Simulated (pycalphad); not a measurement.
Effect of Sn content in Zn-Sn

Source of the numbers: pycalphad with the COST 507 light-alloy database (1999); pressure 1 atm. The database dates from 1999; later assessments differ in places, in temperatures and in the compounds included. Amounts are mole fractions of atoms.

```tsv
alloy	liquidus (°C)	first solid	solidus (°C)	phases at 152 °C
Zn-9.174Sn (wt.%)	397	hcp (Zn)	199	hcp (Zn) 0.95, bct (Sn) 0.05
Zn-32.69Sn (wt.%)	372	hcp (Zn)	199	hcp (Zn) 0.79, bct (Sn) 0.21
Zn-57Sn (wt.%)	350	hcp (Zn)	199	hcp (Zn) 0.58, bct (Sn) 0.42
Zn-75.8Sn (wt.%)	299	hcp (Zn)	199	bct (Sn) 0.64, hcp (Zn) 0.36
```
